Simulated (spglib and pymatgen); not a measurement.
**ZrCl3: one structure**

ZrCl$_{3}$: monoclinic, a = 23.3034 Å, b = 13.3928 Å, c = 6.8618 Å, α = 90.00°, β = 106.69°, γ = 90.00°.

Problem. Compute d for (-2 3 3) and (032) and their interplanar angle.

Solution. d(-2 3 3) = 2.028 Å, d(032) = 2.647 Å, angle between normals 13.4°; both lie in the zone [-3 4 -6].

Problem. Give the spacings of the planes (-1 1 1) and (3 -1 0) and the angle between them.

Solution. d(-1 1 1) = 6.107 Å, d(3 -1 0) = 6.504 Å, angle between normals 103.1°; both lie in the zone [1 3 -2].

Problem. Compute d for (-2 3 0) and (131) and their interplanar angle.

Solution. d(-2 3 0) = 4.145 Å, d(131) = 3.552 Å, angle between normals 51.5°; both lie in the zone [3 2 -9].

Coordinates from mp-1192044 of the Materials Project (computed, not measured). (spglib and pymatgen; tolerance 0.01 Å.)
